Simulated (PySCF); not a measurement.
Constitutional and geometric isomers with formula C2H2Cl2. Isolated molecules, 0 K electronic values unless said otherwise. Strings in code marks are SMILES.

The S1–T1 gap (TDA) from two functionals at the same geometries (r2SCAN-D4/def2-TZVP), both in PySCF: PBE-D3(BJ)/def2-TZVP and r2SCAN-D4/def2-TZVP. Excitations are Tamm–Dancoff values on a coarser integration grid. The basis has no diffuse functions, so Rydberg states are missing or too high.

```csv
species,r2SCAN-D4/def2-TZVP (eV)
`C=C(Cl)Cl`,2.15
`Cl/C=C/Cl`,2.29
`Cl/C=C\Cl`,2.36
```

What does PBE-D3(BJ)/def2-TZVP give for each?


- `C=C(Cl)Cl`: 1.65
- `Cl/C=C/Cl`: 1.80
- `Cl/C=C\Cl`: 1.84
Over these rows, drawn at random from the members with no instability flagged (it was tested for open shells, ions and some series alone), PBE minus r2SCAN-D4: mean -0.50 eV, from -0.51 eV to -0.49 eV.
